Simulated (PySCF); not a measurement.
Ge2H5, SMILES [GeH3][GeH2] (connectivity only; charge and spin as stated), charge +1, multiplicity 1. Atoms are numbered in the order given.

```xyz
7

Ge     1.2400     0.0054     0.0000
Ge    -1.2257     0.0011     0.0000
H      2.1158    -0.0326    -1.2764
H      2.1158    -0.0326     1.2764
H     -1.4476    -1.5272     0.0000
H     -1.6198     0.6930    -1.3105
H     -1.6198     0.6930     1.3105
```
Charge +1, spin multiplicity 1.

Geometry optimised at PBE-D3(BJ)/def2-TZVP. The spin state was assumed, not searched. The isomer is the one that the SMILES or the coordinates give; other isomers of the formula were not compared.

These are PBE-D3(BJ)/def2-TZVP (PySCF) values and carry that method's errors.

Frequencies are harmonic and unscaled.

| mode | ν (cm⁻¹) | IR (km/mol) | moving atoms (share of kinetic energy) |
|---|---|---|---|
| 1 | 51 | 0.0 | H 100 % |
| 2 | 221 | 0.1 | Ge 92 % |
| 3 | 315 | 5.9 | H 93 % |
| 4 | 318 | 3.7 | H 99 % |
| 5 | 519 | 0.4 | H 93 % |
| 6 | 589 | 0.0 | H 93 % |
| 7 | 692 | 166.2 | H 97 % |
| 8 | 809 | 14.9 | H 99 % |
| 9 | 818 | 20.4 | H 99 % |
| 10 | 854 | 57.8 | H 98 % |
| 11 | 2080 | 19.0 | H 99 % |
| 12 | 2089 | 7.6 | H 99 % |
| 13 | 2120 | 10.7 | H 98 % |
| 14 | 2141 | 3.5 | H 99 % |
| 15 | 2166 | 8.1 | H 98 % |
